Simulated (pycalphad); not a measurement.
An equivalent pycalphad script:

```python
from pycalphad import Database, equilibrium, calculate, variables as v
import numpy as np
db = Database('COST507.tdb')
comps = ['CU', 'ZN', 'VA']
phases = ['BCC_B2', 'CUZN_GAMMA', 'FCC_A1', 'HCP_A3', 'HCP_ZN', 'LIQUID']
eq = equilibrium(db, comps, phases, {v.X('ZN'): 0.0811, v.T: np.arange(1450, 349, -50), v.P: 101325, v.N: 1}, output=['HM', 'SM'])
```

CALPHAD calculation (pycalphad, COST 507 light-alloy database (1999)), 1 atm. No gas phase is included, though pure Zn would boil below 1450 K. These are 1990s assessments: newer ones move some temperatures and phases. Amounts are mole fractions of atoms. Kinetics are ignored, which matters at the lower temperatures.

Results at three of the temperatures:

```
T = 1450.00 K, P = 101325 Pa, N = 1 mol of atoms
G = -86083 J/mol, H = 42816 J/mol, S = 88.90 J/(mol K)  (SER reference)
chemical potentials (J/mol): Cu -80314, Zn -151445
phase             fraction      x(Cu)      x(Zn)
LIQUID              1.0000     0.9189     0.0811
```

```
T = 1300.00 K, P = 101325 Pa, N = 1 mol of atoms
G = -73215 J/mol, H = 25460 J/mol, S = 75.90 J/(mol K)  (SER reference)
chemical potentials (J/mol): Cu -68139, Zn -130738
phase             fraction      x(Cu)      x(Zn)
FCC_A1              1.0000     0.9189     0.0811
```

```
T = 1000.00 K, P = 101325 Pa, N = 1 mol of atoms
G = -51553 J/mol, H = 16671 J/mol, S = 68.22 J/(mol K)  (SER reference)
chemical potentials (J/mol): Cu -47153, Zn -101400
phase             fraction      x(Cu)      x(Zn)
FCC_A1              1.0000     0.9189     0.0811
```

Changes of the phase set, refined by bisection:

```csv
T (K),phases above,phases below
1327.4,liquid,fcc + liquid
1316.6,fcc + liquid,fcc
```

FCC_A1 is fcc. In Cu-Zn the hcp model also describes the ε phase near CuZn₄.
